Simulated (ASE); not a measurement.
Pair distribution function (total) of Mg (hcp), cell Mg64, started from the crystal [in the run: it stayed crystalline; mean temperature 298 K (target 300 K); density 1.72 g/cm³], from MD at 298 K. All values below come from the machine-learned potential CHGNet 0.3.0 in ASE. Volume per atom 23.46 Å³, mean pressure 0.0 GPa. 

| r (Å) | g(r) |
|---|---|
| 2.10 | 0.00 |
| 2.14 | 0.00 |
| 2.18 | 0.00 |
| 2.22 | 0.00 |
| 2.26 | 0.00 |
| 2.30 | 0.00 |
| 2.34 | 0.00 |
| 2.38 | 0.00 |
| 2.42 | 0.00 |
| 2.46 | 0.00 |
| 2.50 | 0.00 |
| 2.54 | 0.00 |
| 2.58 | 0.00 |
| 2.62 | 0.00 |
| 2.66 | 0.00 |
| 2.70 | 0.02 |
| 2.74 | 0.05 |
| 2.78 | 0.12 |
| 2.82 | 0.32 |
| 2.86 | 0.60 |
| 2.90 | 1.08 |
| 2.94 | 1.59 |
| 2.98 | 2.40 |
| 3.02 | 3.11 |
| 3.06 | 3.86 |
| 3.10 | 4.54 |
| 3.14 | 4.91 |
| 3.18 | 4.83 |
| 3.22 | 4.83 |
| 3.26 | 4.43 |
| 3.30 | 3.91 |
| 3.34 | 3.35 |
| 3.38 | 2.71 |
| 3.42 | 2.15 |
| 3.46 | 1.68 |
| 3.50 | 1.26 |
| 3.54 | 0.88 |
| 3.58 | 0.59 |
| 3.62 | 0.42 |
| 3.66 | 0.26 |
| 3.70 | 0.15 |
| 3.74 | 0.11 |
| 3.78 | 0.06 |
| 3.82 | 0.04 |
| 3.86 | 0.04 |
| 3.90 | 0.03 |
| 3.94 | 0.04 |
| 3.98 | 0.05 |
| 4.02 | 0.08 |
| 4.06 | 0.10 |
| 4.10 | 0.15 |
| 4.14 | 0.20 |
| 4.18 | 0.28 |
| 4.22 | 0.37 |
| 4.26 | 0.47 |
| 4.30 | 0.57 |
| 4.34 | 0.68 |
| 4.38 | 0.77 |
| 4.42 | 0.81 |
| 4.46 | 0.91 |
| 4.50 | 0.95 |
| 4.54 | 0.95 |
| 4.58 | 0.93 |
| 4.62 | 0.88 |
| 4.66 | 0.85 |
| 4.70 | 0.73 |
| 4.74 | 0.64 |
| 4.78 | 0.57 |
| 4.82 | 0.47 |
| 4.86 | 0.41 |
| 4.90 | 0.36 |
| 4.94 | 0.33 |
| 4.98 | 0.32 |
| 5.02 | 0.31 |
| 5.06 | 0.37 |
| 5.10 | 0.42 |
| 5.14 | 0.55 |
| 5.18 | 0.67 |

**Question.** State where the first shell ends and the number of neighbours in it.

**Answer.** first minimum near 3.9 Å (g down to about 0.03); 12.0 neighbours in the shell, from n = 4πρ∫r²g(r)dr.
